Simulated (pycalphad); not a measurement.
Source of the numbers: pycalphad with the COST 507 light-alloy database (1999); pressure 1 atm. The database dates from 1999; later assessments differ in places, in temperatures and in the compounds included. Diffusion is slow at the low end, where real alloys seldom reach equilibrium.

Molar enthalpy of Cu-29.15Al (at.%) in equilibrium (SER reference):

| T (K) | H (kJ/mol) | phases |
|---|---|---|
| 2050 | 48.16 | liquid |
| 1975 | 45.73 | liquid |
| 1900 | 43.31 | liquid |
| 1825 | 40.88 | liquid |
| 1750 | 38.45 | liquid |
| 1675 | 36.03 | liquid |
| 1600 | 33.60 | liquid |
| 1525 | 31.18 | liquid |
| 1450 | 28.75 | liquid |
| 1375 | 26.32 | liquid |
| 1300 | 14.44 | bcc |
| 1225 | 11.95 | bcc + GAMMA_H |
| 1150 | 9.37 | bcc + GAMMA_H |
| 1075 | 6.98 | GAMMA_H + bcc |
| 1000 | 3.24 | GAMMA_D83 + bcc |
| 925 | 0.50 | GAMMA_D83 + bcc |
| 850 | -2.11 | GAMMA_D83 + bcc |
| 775 | -4.84 | GAMMA_D83 + fcc |
| 700 | -7.24 | GAMMA_D83 + fcc |
| 625 | -9.60 | GAMMA_D83 + fcc |
| 550 | -11.92 | GAMMA_D83 + fcc |

Cooling from 1375 K to 1300 K, across the freezing range, releases 11.9 kJ/mol, or 225 J/g. The slope is 32 J/(mol K) in the liquid and 33 J/(mol K) just below the solidus, where it includes any heat of precipitation. Liquidus 1308 K, solidus 1300 K. Changes were sought between steps of 75 K, so a narrower field can be missed.

Database names, with the compositions (at.%) that they take in these runs: GAMMA_H: Cu 69 Al 31; GAMMA_D83: Cu 69 Al 31.
